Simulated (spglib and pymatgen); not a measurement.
KCrF$_{3}$ structure problem

Space group P4/mmm (No. 123); a = b = 4.094 Å, c = 4.601 Å, α = β = γ = 90.00°

```tsv
atom	site	symmetry	x	y	z
K	1d	4/mmm	0.5000	0.5000	0.5000
Cr	1a	4/mmm	0.0000	0.0000	0.0000
F	1b	4/mmm	0.0000	0.0000	0.5000
F	2f	mmm.	0.0000	0.5000	0.0000
```

List the strongest reflections for Cu Kα radiation (λ = 1.54184 Å).

Simulated powder pattern, Cu Kα, λ = 1.54184 Å (kinematic, ideal powder, no thermal factors, no anomalous dispersion; the 30 strongest lines at most, above 1 %, up to 2θ = 90°):

| 2θ (°) | I/Imax (%) | hkl |
|---|---|---|
| 19.29 | 14 | (001) |
| 21.71 | 21 | (100) |
| 29.20 | 100 | (101) |
| 30.89 | 43 | (110) |
| 36.68 | 20 | (111) |
| 39.16 | 45 | (002) |
| 44.25 | 61 | (200) |
| 45.22 | 5.4 | (102) |
| 48.69 | 4.2 | (201) |
| 49.81 | 3.9 | (210) |
| 50.69 | 19 | (112) |
| 53.90 | 31 | (211) |
| 60.55 | 40 | (202) |
| 64.37 | 16 | (220) |
| 64.93 | 8.5 | (103) |
| 65.12 | 2.9 | (212) |
| 67.89 | 1.2 | (221) |
| 69.35 | 1.6 | (113) |
| 72.21 | 6.1 | (301) |
| 73.10 | 5.8 | (310) |
| 76.44 | 2.2 | (311) |
| 78.00 | 17 | (222) |
| 81.96 | 8.5 | (213) |
| 84.18 | 3.3 | (004) |
| 86.21 | 7.6 | (312) |
| 88.75 | 7.1 | (321) |

Coordinates from mp-566131 of the Materials Project (computed, not measured). Analysis: spglib and pymatgen, 0.01 Å.
